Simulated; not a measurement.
Related cells compared by their band gap.

Cell A: C (diamond, Fd-3m), 64 atoms in the cell, a perfect crystal on lattice vectors that match the other cells', k-point mesh 3×3×3 on the run's own vectors.

Cell B: a supercell of 64 sites of C (diamond, Fd-3m) with two times N on a C site (3 C at 1.45 Å); the closest two of these centres are 2.2 Å apart; spin state with PBE: run without spin, k-point mesh 3×3×3.
```yaml
crystal:
  lattice:
    - [7.14316, 0.00000, 0.00000]
    - [0.00000, 7.14316, 0.00000]
    - [0.00000, 0.00000, 7.14316]
  atoms:
    - { symbol: C, position: [0.99965, 0.99965, 0.00035] }
    - { symbol: C, position: [0.87312, 0.12459, 0.87541] }
    - { symbol: C, position: [0.99736, 0.24881, 0.75119] }
    - { symbol: C, position: [0.87597, 0.37570, 0.12403] }
    - { symbol: C, position: [0.74853, 0.00082, 0.74960] }
    - { symbol: C, position: [0.12459, 0.12459, 0.12688] }
    - { symbol: C, position: [0.74853, 0.25040, 0.99918] }
    - { symbol: C, position: [0.12077, 0.37398, 0.87923] }
    - { symbol: C, position: [0.99903, 0.99903, 0.50070] }
    - { symbol: C, position: [0.87418, 0.12647, 0.37540] }
    - { symbol: C, position: [0.00082, 0.25040, 0.25147] }
    - { symbol: C, position: [0.87418, 0.37501, 0.62499] }
    - { symbol: C, position: [0.75041, 0.00188, 0.24959] }
    - { symbol: C, position: [0.12077, 0.12077, 0.62602] }
    - { symbol: C, position: [0.74761, 0.25353, 0.50043] }
    - { symbol: C, position: [0.12739, 0.37543, 0.37853] }
    - { symbol: C, position: [0.99903, 0.49930, 0.00097] }
    - { symbol: C, position: [0.87418, 0.62460, 0.87353] }
    - { symbol: C, position: [0.00082, 0.74853, 0.74960] }
    - { symbol: C, position: [0.87535, 0.87535, 0.12465] }
    - { symbol: C, position: [0.74761, 0.49957, 0.74647] }
    - { symbol: C, position: [0.12647, 0.62460, 0.12582] }
    - { symbol: C, position: [0.75041, 0.75041, 0.99812] }
    - { symbol: C, position: [0.12459, 0.87312, 0.87541] }
    - { symbol: C, position: [0.00082, 0.49999, 0.50001] }
    - { symbol: C, position: [0.87764, 0.62619, 0.37381] }
    - { symbol: C, position: [0.00188, 0.75041, 0.24959] }
    - { symbol: C, position: [0.87597, 0.87597, 0.62430] }
    - { symbol: C, position: [0.75423, 0.50102, 0.24577] }
    - { symbol: C, position: [0.12739, 0.62147, 0.62457] }
    - { symbol: C, position: [0.75423, 0.75423, 0.49898] }
    - { symbol: C, position: [0.12647, 0.87418, 0.37540] }
    - { symbol: C, position: [0.49930, 0.99903, 0.00097] }
    - { symbol: C, position: [0.37398, 0.12077, 0.87923] }
    - { symbol: C, position: [0.49117, 0.24666, 0.75334] }
    - { symbol: C, position: [0.37501, 0.37501, 0.12582] }
    - { symbol: C, position: [0.24881, 0.99736, 0.75119] }
    - { symbol: C, position: [0.62460, 0.12647, 0.12582] }
    - { symbol: C, position: [0.24881, 0.24881, 0.00264] }
    - { symbol: C, position: [0.62147, 0.37543, 0.87261] }
    - { symbol: C, position: [0.49999, 0.00082, 0.50001] }
    - { symbol: C, position: [0.37543, 0.12739, 0.37853] }
    - { symbol: C, position: [0.49957, 0.25353, 0.25239] }
    - { symbol: N, position: [0.34895, 0.34895, 0.65105] }
    - { symbol: C, position: [0.25040, 0.00082, 0.25147] }
    - { symbol: C, position: [0.62147, 0.12739, 0.62457] }
    - { symbol: C, position: [0.24666, 0.24666, 0.50883] }
    - { symbol: C, position: [0.62834, 0.38383, 0.37166] }
    - { symbol: C, position: [0.49999, 0.49999, 0.99918] }
    - { symbol: C, position: [0.37543, 0.62147, 0.87261] }
    - { symbol: C, position: [0.49957, 0.74761, 0.74647] }
    - { symbol: C, position: [0.37570, 0.87597, 0.12403] }
    - { symbol: C, position: [0.24666, 0.49117, 0.75334] }
    - { symbol: C, position: [0.62619, 0.62619, 0.12236] }
    - { symbol: C, position: [0.25040, 0.74853, 0.99918] }
    - { symbol: C, position: [0.62460, 0.87418, 0.87353] }
    - { symbol: N, position: [0.52605, 0.52605, 0.47395] }
    - { symbol: C, position: [0.38383, 0.62834, 0.37166] }
    - { symbol: C, position: [0.50102, 0.75423, 0.24577] }
    - { symbol: C, position: [0.37501, 0.87418, 0.62499] }
    - { symbol: C, position: [0.25353, 0.49957, 0.25239] }
    - { symbol: C, position: [0.62834, 0.62834, 0.61617] }
    - { symbol: C, position: [0.25353, 0.74761, 0.50043] }
    - { symbol: C, position: [0.62619, 0.87764, 0.37381] }
```

Cell C: a supercell of 64 sites of C (diamond, Fd-3m) with one empty C site amid 4 C; four times N on a C site (3 C at 1.48 Å); the closest two of these centres are 1.7 Å apart, the farthest 2.7 Å; spin state with PBE: run without spin, k-point mesh 3×3×3.
```xyz
63
Lattice="7.1432 0.0000 0.0000 0.0000 7.1432 0.0000 0.0000 0.0000 7.1432" Properties=species:S:1:pos:R:3 pbc="T T T"
C      0.0000     7.1432     0.0000
C      6.2470     0.8962     6.2470
C      7.1313     1.7888     5.3543
C      6.2578     2.6811     0.8854
C      5.3543     0.0119     5.3543
C      0.8962     0.8962     0.8962
C      5.3543     1.7888     7.1313
C      0.8854     2.6811     6.2578
C      7.1432     0.0000     3.5716
C      6.2578     0.8854     2.6811
C      0.0119     1.7888     1.7888
C      6.2297     2.6951     4.4480
C      5.3543     7.1313     1.7888
C      0.8854     0.8854     4.4620
C      5.3468     1.7964     3.5341
C      0.9135     2.6951     2.6951
C      7.1432     3.5716     7.1432
C      6.2578     4.4620     6.2578
C      0.0119     5.3543     5.3543
C      6.2470     6.2470     0.8962
C      5.3468     3.6091     5.3468
C      0.8854     4.4620     0.8854
C      5.3543     5.3543     0.0119
C      0.8962     6.2470     6.2470
C      0.0000     3.5716     3.5716
C      6.2297     4.4480     2.6951
C      7.1313     5.3543     1.7888
C      6.2578     6.2578     4.4620
C      5.3468     3.5341     1.7964
C      0.9135     4.4480     4.4480
C      5.3468     5.3468     3.6091
C      0.8854     6.2578     2.6811
C      3.5716     0.0000     7.1432
C      2.6811     0.8854     6.2578
C      3.5341     1.7964     5.3468
C      2.6951     2.6951     0.9135
C      1.7888     7.1313     5.3543
C      4.4620     0.8854     0.8854
C      1.7888     1.7888     0.0119
C      4.4480     2.6951     6.2297
C      3.5716     7.1432     3.5716
C      2.6951     0.9135     2.6951
C      3.6091     1.7964     1.7964
N      2.6121     2.6121     4.5310
C      1.7888     0.0119     1.7888
C      4.4480     0.9135     4.4480
C      1.7964     1.7964     3.6091
N      4.5310     2.6121     2.6121
C      3.5716     3.5716     0.0000
C      2.6951     4.4480     6.2297
C      3.6091     5.3468     5.3468
C      2.6811     6.2578     0.8854
C      1.7964     3.5341     5.3468
C      4.4480     4.4480     0.9135
C      1.7888     5.3543     7.1313
C      4.4620     6.2578     6.2578
N      2.6121     4.5310     2.6121
C      3.5341     5.3468     1.7964
C      2.6951     6.2297     4.4480
C      1.7964     3.6091     1.7964
N      4.5310     4.5310     4.5310
C      1.7964     5.3468     3.5341
C      4.4480     6.2297     2.6951
```

Computed with an electronic-structure code (plane waves, PAW), the program's default PAW set, cutoff 420 eV, 500 eV for r2SCAN. The structures are at rest with PBE, within the held lattices; other levels are single points on them. Neutral cells; Fermi-Dirac smearing of at most 0.05 eV in the solids, energies taken to zero width. The lattices are those relaxed with PBE, so at other levels the solids can be strained, which adds to the spread. Larger cells are relaxed from a start prepared with the learned potential CHGNet, on a coarser mesh till forces fall under 0.03 eV/Å, which some starts already meet. The structures are the rest points that the relaxations reached, not proven lowest. Values are for these cell sizes. A dispersion term ran beside these levels; it doesn't touch the electrons. Gaps are highest filled to lowest empty Kohn-Sham level on the run's k-point mesh, states of defects and surfaces included; edges off the mesh make the true gap smaller, and under 0.08 eV counts as none.

**Question.** Give the band gap (eV) at the level r2SCAN, cell by cell.

**Answer.** 
| system | r2SCAN |
|---|---|
| A | 4.36 |
| B | 2.89 |
| C | 3.93 |

With r2SCAN the value is lowest for B and highest for A.

**Question.** How do the other levels compare?

**Answer.** 
```json
[
 {"system": "A", "PBE": "4.15", "HSE06": "5.31"},
 {"system": "B", "PBE": "2.55", "HSE06": "3.93"},
 {"system": "C", "PBE": "3.63", "HSE06": "4.95"}
]
```

With PBE the value is lowest for B and highest for A. With HSE06 the value is lowest for B and highest for A.

The program is a code for electronic structure.
